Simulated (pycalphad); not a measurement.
All values are pycalphad results on the COST 507 light-alloy database (1999) (1 atm), not direct measurements. The database dates from 1999; later assessments differ in places, in temperatures and in the compounds included. Amounts are mole fractions of atoms. Kinetics are ignored, which matters at the lower temperatures.

Task: Give the equilibrium state of Al-2.95Mg (at.%) at 380 K.

Result: 
```
T = 380.00 K, P = 101325 Pa, N = 1 mol of atoms
G = -11269 J/mol, H = 2142 J/mol, S = 35.29 J/(mol K)  (SER reference)
chemical potentials (J/mol): Al -11056, Mg -18252
phase             fraction      x(Al)      x(Mg)
FCC_A1              0.9629     0.9843     0.0157
ALMG_BETA           0.0371     0.6114     0.3886
```

Task: Give the equilibrium state of Al-2.95Mg (at.%) at 900 K.

Result: fcc, fraction 0.872, with 2.3 Mg at.%; liquid, fraction 0.128, with 7.2 Mg at.%.

Database names, with the compositions (at.%) that they take in these runs: ALMG_BETA: Al 61 Mg 39. FCC_A1 is fcc.
